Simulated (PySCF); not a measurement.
Gas-phase reaction: 3 SnHCl + HOCl = 2 SnH2Cl2 + SnO

Computed with PySCF and rigid-rotor harmonic-oscillator thermochemistry at 1 bar. † marks an energy on the PBE0/def2-TZVP geometry and frequencies. CCSD(T) freezes the core. All species are closed-shell singlets. B3LYP is the form with VWN-RPA correlation. Sn: scalar-relativistic def2 core potential, no spin-orbit coupling. SnHCl, SnH2Cl2: computed as isolated molecules; such fragments, hydroxides, amides, oligomers or adducts are transient or little studied in the gas. CCSD(T) isn't extrapolated to the basis-set limit; its ΔH°(298 K) is -337.7 kJ in def2-SVP and -336.6 kJ in def2-TZVPP. The harmonic model lacks anharmonicity and excited electronic states, which grow with temperature; levels with a mode under 35 cm⁻¹ are left out. Soft modes under 120 cm⁻¹ make the harmonic entropy rough for SnH2Cl2. Warning, large T1 diagnostic: SnO (CCSD(T)/def2-TZVPP†).

ΔH° and ΔS° at 298 K: B3LYP/def2-TZVP† -262 kJ, -197 J/K; BLYP/def2-TZVP† -249 kJ, -197 J/K; CCSD(T)/def2-TZVPP† -337 kJ, -197 J/K.

Problem. With the heat capacities included, give log10 K (1 bar) at 600, 800, 1000, 1600, 1800 K from B3LYP/def2-TZVP†, BLYP/def2-TZVP†, CCSD(T)/def2-TZVPP†.

Solution. 
| T (K) | B3LYP/def2-TZVP† | BLYP/def2-TZVP† | CCSD(T)/def2-TZVPP† |
|---|---|---|---|
| 600 | 12.7 | 11.5 | 19.2 |
| 800 | 7.1 | 6.2 | 12.0 |
| 1000 | 3.8 | 3.1 | 7.7 |
| 1600 | -1.0 | -1.4 | 1.4 |
| 1800 | -1.8 | -2.2 | 0.3 |
